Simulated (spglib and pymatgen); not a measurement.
# Ho$_{3}$ReO$_{7}$ structure problem

Ho₃ReO₇: orthorhombic, a = 7.5214 Å, b = 10.4855 Å, c = 7.3910 Å, α = 90.00°, β = 90.00°, γ = 90.00°.

Compute d for (0 -1 2) and (-2 -1 3) and their interplanar angle.

d(0 -1 2) = 3.485 Å, d(-2 -1 3) = 2.022 Å, angle between normals 33.0°; both lie in the zone [-1 -4 -2].

Give the spacings of the planes (2 -1 3) and (-1 2 3) and the angle between them.

d(2 -1 3) = 2.022 Å, d(-1 2 3) = 2.138 Å, angle between normals 61.3°; both lie in the zone [-3 -3 1].

Give the spacings of the planes (231) and (210) and the angle between them.

d(231) = 2.419 Å, d(210) = 3.540 Å, angle between normals 32.9°; both lie in the zone [-1 2 -4].

Structure: Materials Project mp-558969, relaxed with DFT. Analysis: spglib and pymatgen, 0.01 Å.
